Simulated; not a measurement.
# The perfect zigzag BP nanoribbon (N = 2, F edges), part 2 of 3

Wanted: the relaxed geometry and the bands of the zigzag BP nanoribbon (N = 2, F edges).

DFT PBE, plane waves, PAW; relaxation of a wire's period (the session's first sound run).

So far. Step 2 (Relaxing the period): The cell's length comes to 3.257 Å with no moment.

## Step 3: The perfect wire

This step: DFT PBE, plane waves, PAW; channels and complex bands of a perfect wire.

At the relaxed period the Bloch states of the perfect wire are found at each energy: those that move forward count the open channels, and those that decay describe how a disturbance dies away inside the wire itself. An energy step of 0.035 eV is under the 0.039 eV that the program asks for its thermal average at 300 K.

The input, input.yaml:

```yaml
crystal:
  lattice:
    - [13.77, 0.0, 0.0]
    - [0.0, 7.0, 0.0]
    - [0.0, 0.0, 3.25670555]
  atoms:
    - { symbol: F, position: [0.261192279, 0.5, 0.0] }
    - { symbol: B, position: [0.358261139, 0.5, 0.0] }
    - { symbol: P, position: [0.621193246, 0.5, 0.0] }
    - { symbol: F, position: [0.737096531, 0.5, 0.0] }
    - { symbol: P, position: [0.426303959, 0.5, 0.5] }
    - { symbol: B, position: [0.562546893, 0.5, 0.5] }
kpoints:
  mp_grid: { grid: [1, 1, 25] }
  band_path: { path: ["Γ", Z], npoints: 50 }
scf:
  occupations: { method: fermi_dirac, width: 0.05 }
hamiltonian:
  xc: pbe
output:
  transmission:
    e_range: [-2, 2]
    de: 0.035
    kmesh: [1, 1]
    reduced_basis: true
    leads: [[0, 0]]
  dos: { e_range: [-5, 4] }
  write_potential: true
  write_density: true
  volumetric_format: npy
  elf: true
```

Run with:

```console
$ dft run input.yaml --threads 8 --pin off --max-ram 16384MiB --backend cpu --events-out ev --progress --plain --runs-dir out
```

Numbers of over 12 decimals in the logs are rounded to 6 here.

Log:

```text
[...]
Crystal: 6 atoms, lattice volume = 313.914 Å³
Basis set: ecut = 420 eV, 6163 PW (Γ)
Bands: 21, of which v1, the nominal top of the filled ones, is band 15 counted from 1 (14 counted from 0)
Symmetry: 4 space group operations
[...]
k-points: 13 of 25
[...]
SCF iter   1: F=—  HF=-3439.899493 eV  |F-HF|=—  |Δ(HF+E_count)|=         —  Δρ=3.07e-3  dr2=3.63e-2  ethr=1.77e-3  ⟨swp⟩=11.3  Hψ=1938  notcnv=0
[...]
SCF iter   8: F=-3439.899340 eV  HF=-3439.899340 eV  |F-HF|=5.48e-9  |Δ(HF+E_count)|=   1.55e-7  Δρ=1.74e-6  dr2=8.85e-9  ethr=3.33e-10  ⟨swp⟩=10.2  Hψ=1024  notcnv=0
SCF 1 converged in 8 iterations: F = -3439.899340 eV  dr2 = 8.85e-9
[...]
NSCF: frozen V_eff on 51 k-points
transmission: 5 of 30 steps passed
transmission: 10 of 30 steps passed
[...]
transmission: 30 of 30 steps passed
WARN: The output density's exchange-correlation potential varies sharply where the density is thin. Do not read a vacuum level from v_tot or v_xc, or from such a field of the output density. On a cell that repeats whose density bears no net charge and no dipole along the vacuum's axis use v_es (v_loc + v_h of the components); under efield.dipole_correction with no amplitude use v_es + v_field, which holds any externa [...]
Second SCF, for the conductance: iteration 1, dr2 1.312e-8 eV
Second SCF, for the conductance: iteration 2, dr2 3.872e-9 eV
Second SCF, for the conductance: iteration 3, dr2 9.198e-10 eV
transmission: 5 of 30 steps passed
transmission: 10 of 30 steps passed
[...]
transmission: 30 of 30 steps passed
SCF converged after 8 iterations
Free energy (F): -3439.899340 eV
[...]
Internal energy: -3439.899340 eV  (E = F + TS)
E sigma→0 (E₀):  -3439.899340 eV
Entropy (-TS):   -0.000001 eV (-0.000 meV/atom)
Fermi energy:    -1.925482 eV
[...]
--- Band table (eV; the first three rows and the last of 13) ---
  k-point 0: bands = [... 11 lower, -6.2042, -5.9067, -4.4925, -4.1158, -0.5756, 0.3156, 0.8142, 1.1995, ... 2 higher]
  k-point 1: bands = [... 11 lower, -6.2666, -5.8903, -4.5857, -4.0992, -0.4824, 0.3954, 0.8473, 1.1826, ... 2 higher]
  k-point 2: bands = [... 11 lower, -6.4171, -5.8409, -4.8378, -4.0493, -0.2547, 0.6260, 0.9470, 1.1279, ... 2 higher]
  k-point 12: bands = [... 11 lower, -8.1566, -6.0791, -3.8935, -2.6351, -1.1070, -0.7546, -0.7435, 2.7543, ... 2 higher]
--- Transmission ---
  basis      : 837 plane waves across, 5 finite elements along
  points     : 1, standing for a mesh of 1 x 1
  filling    : by a second SCF (3 iterations) under fermi_dirac of width 0.025852 eV on a mesh of 1 x 1 x 49, whose Fermi level is -1.930061 eV
  energies   : 115 from -2.000000 to 1.990000 eV about the Fermi level, 0.035000 eV apart; the leads are filled to 0.000000 eV, and channels, transmission and decay are at -0.005000 eV
  crystal 0  : F2B2P2, at the sites [0, 0], period 3.2567 Å: whole cells are its period
    offset         : up to 0.0000 Å between an atom of the period and one for which it stands
    filled         : 0.2 meV over the level at which it is neutral
    channels       : 0.000000e0 a spin
    conductance    : 2.8089e3 S/m² at 300 K; may be off by some 0.4 % by where its bands' edges are placed, 0.2 % from the distance to neutral
    slowest decay  : 0.1284 /Å at (0.0000, 0.0000)
```

Wall time 90 s (8 threads of Intel Xeon Platinum 8488C (Sapphire Rapids), shared host); peak memory 1.9 GiB; 8 min of CPU time.

Numbers from this step:

```
channels at the energy nearest the Fermi level, one spin        : 0
conductance of the lead as this run defines it                  : 3.49e-11 G₀
slowest decay in the lead at the energy nearest the Fermi level : 0.1284 Å⁻¹
band gap                                                        : 1.318 eV
```

Open channels of the lead, one spin against energy, zero at the Fermi level:

energy (eV), open channels of the lead, one spin and a bar:
```
    -2.00       2.00 ###############
    -1.90       1.00 ########
    -1.79       1.00 ########
    -1.69       1.00 ########
    -1.58       1.00 ########
    -1.48       1.00 ########
    -1.37       1.00 ########
    -1.23       1.00 ########
    -1.12       1.00 ########
    -1.02       1.00 ########
    -0.92       1.00 ########
    -0.81       1.00 ########
    -0.70       2.00 ###############
    -0.60       0.00 
    -0.49       0.00 
    -0.39       0.00 
    -0.28       0.00 
    -0.18       0.00 
    -0.07       0.00 
    -0.01       0.00 
     0.07       0.00 
     0.17       0.00 
     0.28       0.00 
     0.38       0.00 
     0.48       0.00 
     0.59       0.00 
     0.69       2.00 ###############
     0.80       2.00 ###############
     0.91       2.00 ###############
     1.01       1.00 ########
     1.11       2.00 ###############
     1.22       3.00 ######################
     1.36       4.00 ##############################
     1.47       4.00 ##############################
     1.57       4.00 ##############################
     1.68       4.00 ##############################
     1.78       4.00 ##############################
     1.89       4.00 ##############################
     1.99       4.00 ##############################
```

The slowest values at each energy, most degenerate partners merged, listed up to 1.5 1/Å. Im kz of the slowest decaying states against energy, zero at the Fermi level:

```csv
energy (eV),decay 1 (Å⁻¹),decay 2 (Å⁻¹),decay 3 (Å⁻¹),decay 4 (Å⁻¹)
-2.000,0.171,0.288,0.592,0.799
-1.790,0.0858,0.194,0.291,0.587
-1.615,0.116,0.209,0.292,0.581
-1.405,0.133,0.222,0.293,0.571
-1.195,0.134,0.232,0.293,0.558
-0.985,0.121,0.238,0.292,0.543
-0.810,0.0868,0.241,0.290,0.529
-0.600,0.0677,0.242,0.289,0.509
-0.390,0.114,0.239,0.286,0.486
-0.215,0.127,0.235,0.284,0.465
-0.005,0.128,0.227,0.281,0.435
0.205,0.118,0.216,0.277,0.401
0.415,0.0933,0.202,0.271,0.362
0.590,0.0507,0.187,0.265,0.322
0.800,0.165,0.256,0.264,0.653
1.010,0.0093,0.135,0.180,0.245
1.185,0.0978,0.234,0.600,0.703
1.395,0.217,0.565,0.662,0.827
1.605,0.196,0.523,0.620,0.805
1.815,0.167,0.473,0.575,0.780
```

Electronic bands along the path, in eV, zero at the Fermi level:

```
  point  band 12  band 13  band 14  band 15  band 16  band 17  band 18  band 19
      Γ    -4.28    -3.98    -2.57    -2.19     1.35     2.24     2.74     3.12
halfway    -4.97    -4.29    -3.34    -1.55     1.98     2.11     3.76     4.04
      Z    -6.24    -4.15    -1.94    -0.72     0.93     1.03     1.17     4.69
```

Valence density in the ca plane at fractional y = 0.500, with atoms of F and B and P within 0.2 Å of it. It is the smooth field of the valence electrons, not physical close to the nuclei.

Ten steps, logarithmic in the rise over the least value, from '_' (0 e/Å³) to '@' (11 e/Å³), each cell a mean:
```
__________________________________
__________________________________
__________________________________
__________________________________
----::....________________....::--
%%%%##++--....________....--++##%%
@@@@%%**==::..________..::==**%%@@
++++====--::....____....::--====++
::::--====----::::::::----====--::
::--============================--
--------========----========------
......::::----========----::::....
......::::--============--::::....
::::----====--::....::--====----::
--==============----==============
----====------::::::::------====--
##**++==--::....____....::--==++**
@@@@%%**==::..________..::==**%%@@
####++==::..____________..::==++##
......________________________....
__________________________________
__________________________________
__________________________________
__________________________________
```
Columns run along c (3.3 Å), rows up along a (13.8 Å). Atoms in or near the plane, at fractional coordinates: F at (0.00, 0.26), B at (0.00, 0.36), P at (0.00, 0.62), F at (0.00, 0.74), P at (0.50, 0.43), B at (0.50, 0.56).

Electrostatic potential energy in the ca plane at fractional y = 0.500, with atoms of F and B and P within 0.2 Å of it. With pseudopotentials it is smooth inside the atoms' cores, unlike the true potential.

Ten even steps from '_' (-66 eV) to '@' (3 eV), each cell a mean:
```
@@@@@@@@@@@@@@@@@@@@@@@@@@@@@@@@@@
@@@@@@@@@@@@@@@@@@@@@@@@@@@@@@@@@@
@@@@@@@@@@@@@@@@@@@@@@@@@@@@@@@@@@
@@@@@@@@@@@@@@@@@@@@@@@@@@@@@@@@@@
@@@@@@@@@@@@@@@@@@@@@@@@@@@@@@@@@@
--==++##@@@@@@@@@@@@@@@@@@@@##++==
::::--**@@@@@@@@@@@@@@@@@@@@**--::
====**##%%%%@@@@@@@@@@@@%%%%##**==
______--**%%%%%%%%%%%%%%%%**--____
____..==**##**==----==**##**==..__
**####%%%%##==..____..==##%%%%####
@@@@@@@@%%%%##********##%%%%@@@@@@
@@@@@@%%%%##++==----==++##%%%%@@@@
%%%%%%%%##==..________..==##%%%%%%
::--++####**==--::::--==**####++--
____::++%%%%%%%%%%%%%%%%%%%%++::__
--==**%%@@@@@@@@@@@@@@@@@@@@%%**==
::::--**@@@@@@@@@@@@@@@@@@@@**--::
++**##%%@@@@@@@@@@@@@@@@@@@@%%##**
@@@@@@@@@@@@@@@@@@@@@@@@@@@@@@@@@@
@@@@@@@@@@@@@@@@@@@@@@@@@@@@@@@@@@
@@@@@@@@@@@@@@@@@@@@@@@@@@@@@@@@@@
@@@@@@@@@@@@@@@@@@@@@@@@@@@@@@@@@@
@@@@@@@@@@@@@@@@@@@@@@@@@@@@@@@@@@
```
Columns run along c (3.3 Å; values clipped at the 3rd and 97th percentile), rows up along a (13.8 Å). Atoms in or near the plane, at fractional coordinates: F at (0.00, 0.26), B at (0.00, 0.36), P at (0.00, 0.62), F at (0.00, 0.74), P at (0.50, 0.43), B at (0.50, 0.56).

ELF in the ca plane at fractional y = 0.500, with atoms of F and B and P within 0.2 Å of it. It is the smooth field of the valence electrons, not physical close to the nuclei.

Values, 24 rows by 14 columns, each cell a mean:
```
0.00 0.00 0.00 0.00 0.00 0.00 0.00 0.00 0.00 0.00 0.00 0.00 0.00 0.00
0.00 0.00 0.00 0.00 0.00 0.00 0.00 0.00 0.00 0.00 0.00 0.00 0.00 0.00
0.01 0.01 0.00 0.00 0.00 0.00 0.00 0.00 0.00 0.00 0.00 0.00 0.01 0.01
0.09 0.09 0.07 0.05 0.03 0.01 0.00 0.00 0.00 0.01 0.04 0.06 0.08 0.09
0.54 0.52 0.46 0.36 0.23 0.08 0.01 0.00 0.01 0.11 0.26 0.38 0.47 0.52
0.74 0.79 0.81 0.74 0.55 0.23 0.03 0.00 0.04 0.30 0.60 0.76 0.81 0.78
0.57 0.69 0.78 0.71 0.48 0.17 0.03 0.01 0.03 0.23 0.53 0.73 0.77 0.67
0.72 0.66 0.53 0.35 0.19 0.11 0.07 0.06 0.08 0.12 0.22 0.38 0.55 0.68
0.06 0.08 0.31 0.61 0.70 0.63 0.49 0.42 0.52 0.66 0.69 0.57 0.25 0.07
0.06 0.26 0.71 0.91 0.92 0.78 0.47 0.31 0.52 0.84 0.92 0.90 0.65 0.19
0.27 0.42 0.63 0.73 0.69 0.43 0.15 0.08 0.17 0.51 0.71 0.72 0.61 0.38
0.07 0.11 0.23 0.41 0.61 0.75 0.80 0.81 0.79 0.72 0.57 0.38 0.20 0.10
0.07 0.12 0.25 0.43 0.59 0.67 0.69 0.70 0.69 0.66 0.57 0.40 0.23 0.11
0.37 0.51 0.68 0.76 0.68 0.28 0.04 0.01 0.04 0.38 0.71 0.75 0.66 0.48
0.28 0.54 0.84 0.93 0.92 0.77 0.41 0.25 0.46 0.84 0.93 0.93 0.82 0.48
0.11 0.18 0.42 0.60 0.63 0.57 0.46 0.41 0.48 0.60 0.63 0.58 0.38 0.14
0.76 0.73 0.61 0.41 0.20 0.08 0.05 0.04 0.05 0.10 0.23 0.45 0.64 0.74
0.55 0.69 0.80 0.76 0.54 0.20 0.03 0.01 0.04 0.27 0.60 0.78 0.80 0.67
0.78 0.79 0.77 0.68 0.50 0.20 0.03 0.00 0.03 0.26 0.54 0.70 0.78 0.79
0.40 0.38 0.33 0.26 0.16 0.05 0.01 0.00 0.01 0.07 0.18 0.27 0.34 0.39
0.05 0.05 0.04 0.03 0.02 0.00 0.00 0.00 0.00 0.01 0.02 0.03 0.04 0.05
0.00 0.00 0.00 0.00 0.00 0.00 0.00 0.00 0.00 0.00 0.00 0.00 0.00 0.00
0.00 0.00 0.00 0.00 0.00 0.00 0.00 0.00 0.00 0.00 0.00 0.00 0.00 0.00
0.00 0.00 0.00 0.00 0.00 0.00 0.00 0.00 0.00 0.00 0.00 0.00 0.00 0.00
```
Columns run along c (3.3 Å), rows up along a (13.8 Å). Atoms in or near the plane, at fractional coordinates: F at (0.00, 0.26), B at (0.00, 0.36), P at (0.00, 0.62), F at (0.00, 0.74), P at (0.50, 0.43), B at (0.50, 0.56).

By hand: a barrier of this wire, of length L, would pass T ∝ exp(−2κL) at this energy; with κ = 0.128 Å⁻¹ one decade takes ln 10 / (2κ) = 8.97 Å.

At the computed energy nearest the Fermi level there are 0 channels a spin, and the thermal average gives 3.5e-11 G₀; the gap is 1.32 eV.

## Step 4: Another level of theory, level LDA, cutoff 420 eV

This step: DFT LDA, plane waves, PAW; bands of a perfect wire at the PBE geometry.

The atoms stay at the PBE geometry and the functional changes. At fixed atoms LDA and the gradient-corrected functionals usually give like bands; this run checks that. Against the first PBE run of this kind, the mesh along the wire has 19 points against 25.

input.yaml, the sections that differ from step 3:

```yaml
kpoints:
  mp_grid: { grid: [1, 1, 19] }
  band_path: { path: ["Γ", Z], npoints: 50 }
hamiltonian:
  xc: lda
# crystal, scf: as in step 3
# output: removed
```

Log:

```text
[...]
Crystal: 6 atoms, lattice volume = 313.914 Å³
Basis set: ecut = 420 eV, 6163 PW (Γ)
Bands: 21, of which v1, the nominal top of the filled ones, is band 15 counted from 1 (14 counted from 0)
Symmetry: 4 space group operations
[...]
k-points: 10 of 19
[...]
SCF iter   1: F=—  HF=-3338.201722 eV  |F-HF|=—  |Δ(HF+E_count)|=         —  Δρ=4.99e-3  dr2=6.93e-2  ethr=1.77e-3  ⟨swp⟩=12.2  Hψ=1607  notcnv=0
[...]
SCF iter   8: F=-3338.191767 eV  HF=-3338.191767 eV  |F-HF|=1.61e-8  |Δ(HF+E_count)|=   4.80e-7  Δρ=2.71e-6  dr2=3.18e-8  ethr=3.33e-10  ⟨swp⟩=11.2  Hψ=856  notcnv=0
SCF 1 converged in 8 iterations: F = -3338.191767 eV  dr2 = 3.18e-8
[...]
SCF converged after 8 iterations
Free energy (F): -3338.191767 eV
[...]
Internal energy: -3338.191766 eV  (E = F + TS)
E sigma→0 (E₀):  -3338.191766 eV
Entropy (-TS):   -0.000001 eV (-0.000 meV/atom)
Fermi energy:    -2.153021 eV
[...]
--- Band table (eV; the first three rows and the last of 10) ---
  k-point 0: bands = [... 11 lower, -6.4146, -6.1269, -4.6948, -4.3192, -0.8660, 0.0518, 0.6693, 0.9149, ... 2 higher]
  k-point 1: bands = [... 11 lower, -6.5202, -6.0983, -4.8519, -4.2904, -0.7134, 0.1954, 0.7214, 0.8873, ... 2 higher]
  k-point 2: bands = [... 11 lower, -6.7337, -6.0124, -5.2516, -4.2042, -0.3915, 0.6021, 0.7920, 0.8800, ... 2 higher]
  k-point 9: bands = [... 11 lower, -8.3764, -6.2926, -4.1185, -2.8276, -1.3968, -1.0161, -0.9447, 2.4702, ... 2 higher]
```

It took 1.9 s on 8 threads; peak memory 0.74 GiB.

Numbers from this step:

| Quantity | Value |
| --- | --- |
| band gap | 1.252 eV |

Electronic bands along the path, in eV, zero at the Fermi level:

| point | band 12 | band 13 | band 14 | band 15 | band 16 | band 17 | band 18 | band 19 |
| --- | --- | --- | --- | --- | --- | --- | --- | --- |
| Γ | -4.26 | -3.97 | -2.54 | -2.17 | 1.29 | 2.20 | 2.82 | 3.07 |
| halfway | -4.94 | -4.28 | -3.33 | -1.52 | 1.94 | 2.09 | 3.75 | 4.08 |
| Z | -6.24 | -4.14 | -1.92 | -0.70 | 0.93 | 0.98 | 1.12 | 4.65 |

The gap is 1.25 eV, against 1.32 eV under PBE at the relaxed period.

## Step 5: Another level of theory, level PBEsol, cutoff 420 eV

This step: DFT PBEsol, plane waves, PAW; bands of a perfect wire at the PBE geometry.

The atoms stay at the PBE geometry and the functional changes. At fixed atoms LDA and the gradient-corrected functionals usually give like bands; this run checks that. Against the first PBE run of this kind, the mesh along the wire has 19 points against 25.

Changes to input.yaml since step 4:

```diff
@@ -18,2 +18,2 @@
 hamiltonian:
-  xc: lda
+  xc: pbesol
```

Log:

```text
[...]
Crystal: 6 atoms, lattice volume = 313.914 Å³
Basis set: ecut = 420 eV, 6163 PW (Γ)
Bands: 21, of which v1, the nominal top of the filled ones, is band 15 counted from 1 (14 counted from 0)
Symmetry: 4 space group operations
[...]
k-points: 10 of 19
[...]
--- Band table (eV; the first three rows and the last of 10) ---
  k-point 0: bands = [... 11 lower, -6.2045, -5.9398, -4.4848, -4.1348, -0.6452, 0.2660, 0.8643, 1.1571, ... 2 higher]
  k-point 1: bands = [... 11 lower, -6.3117, -5.9113, -4.6442, -4.1061, -0.4863, 0.4078, 0.9192, 1.1284, ... 2 higher]
  k-point 2: bands = [... 11 lower, -6.5277, -5.8257, -5.0489, -4.0197, -0.1533, 0.8116, 1.0297, 1.0846, ... 2 higher]
  k-point 9: bands = [... 11 lower, -8.1593, -6.0875, -3.9373, -2.6434, -1.1843, -0.8036, -0.7301, 2.6995, ... 2 higher]
[key lines of the parts left out:]
SCF converged after 8 iterations
Free energy (F): -3385.928008 eV
Fermi energy:    -1.953884 eV
```

Elapsed: 1.9 s, on 8 threads; peak memory 0.75 GiB.

The electronic bands at the labelled points (eV, zero at the Fermi level):

```csv
point,band 12,band 13,band 14,band 15,band 16,band 17,band 18,band 19
Γ,-4.25,-3.99,-2.53,-2.18,1.31,2.22,2.82,3.11
halfway,-4.94,-4.27,-3.34,-1.54,1.97,2.11,3.77,4.10
Z,-6.22,-4.13,-1.94,-0.71,0.93,1.01,1.14,4.68
```

The gap is 1.29 eV, against 1.32 eV under PBE at the relaxed period.

## Step 6: Levels at the same atoms, level r2SCAN, cutoff 500 eV

This step: DFT r2SCAN, plane waves, PAW; bands of a perfect wire at the PBE geometry.

The atoms stay at the PBE geometry and the functional changes. r2SCAN also reads the kinetic-energy density; it often gives larger moments and wider gaps than PBE, at a higher cost. Against the first PBE run of this kind, the cutoff is 500 eV against 420 and the mesh along the wire has 19 points against 25.

Changes to input.yaml since step 5:

```diff
@@ -18,2 +18,2 @@
 hamiltonian:
-  xc: pbesol
+  xc: r2scan
```

Log:

```text
[...]
Crystal: 6 atoms, lattice volume = 313.914 Å³
Basis set: ecut = 500 eV, 7937 PW (Γ), exchange–correlation on 432×216×96 points (64 copies of the dense FFT grid, shifted against one another)
Bands: 21, of which v1, the nominal top of the filled ones, is band 15 counted from 1 (14 counted from 0)
Symmetry: 4 space group operations
[...]
k-points: 10 of 19
[...]
--- Band table (eV; the first three rows and the last of 10) ---
  k-point 0: bands = [... 11 lower, -6.5651, -6.2576, -4.7608, -4.3637, -0.4088, 0.4877, 1.1176, 1.4508, ... 2 higher]
  k-point 1: bands = [... 11 lower, -6.6736, -6.2271, -4.9270, -4.3329, -0.2377, 0.6359, 1.1764, 1.4186, ... 2 higher]
  k-point 2: bands = [... 11 lower, -6.8906, -6.1354, -5.3512, -4.2405, 0.1249, 1.0551, 1.3080, 1.3602, ... 2 higher]
  k-point 9: bands = [... 11 lower, -8.6636, -6.4461, -4.1253, -2.7972, -1.1051, -0.6009, -0.5801, 3.0403, ... 2 higher]
[key lines of the parts left out:]
SCF converged after 8 iterations
Free energy (F): -3451.004389 eV
Fermi energy:    -1.985701 eV
```

Elapsed: 4.1 s, on 8 threads; peak memory 1.3 GiB; 30 s of CPU time.

The electronic bands at the labelled points (eV, zero at the Fermi level):

```csv
point,band 12,band 13,band 14,band 15,band 16,band 17,band 18,band 19
Γ,-4.58,-4.27,-2.78,-2.38,1.58,2.47,3.10,3.44
halfway,-5.32,-4.59,-3.58,-1.69,2.27,2.33,4.17,4.52
Z,-6.70,-4.46,-2.09,-0.83,1.00,1.21,1.39,5.05
```

The gap is 1.54 eV, against 1.32 eV under PBE at the relaxed period.

## Step 7: The series together

Times are for 8 threads of Intel Xeon Platinum 8488C (Sapphire Rapids), shared host. Results by setting:

| no. | level | band gap (eV) | time | memory (GiB) |
| --- | --- | --- | --- | --- |
| 1 | LDA | 1.252 | 1.9 s | 0.74 |
| 2 | PBEsol | 1.287 | 1.9 s | 0.75 |
| 3 | r2SCAN | 1.540 | 4.1 s | 1.3 |

(Part 2 of 3 ends here.)

[Logs are printed without paths, hosts, clocks, repeated set-up lines and the standing remarks that a program may print on its own settings, such as how far it seeks lower states.]

[Hosts, paths, dates, database ids (printed as entryN), source tags and the programs' standing remarks are cut or masked in the printed files.]
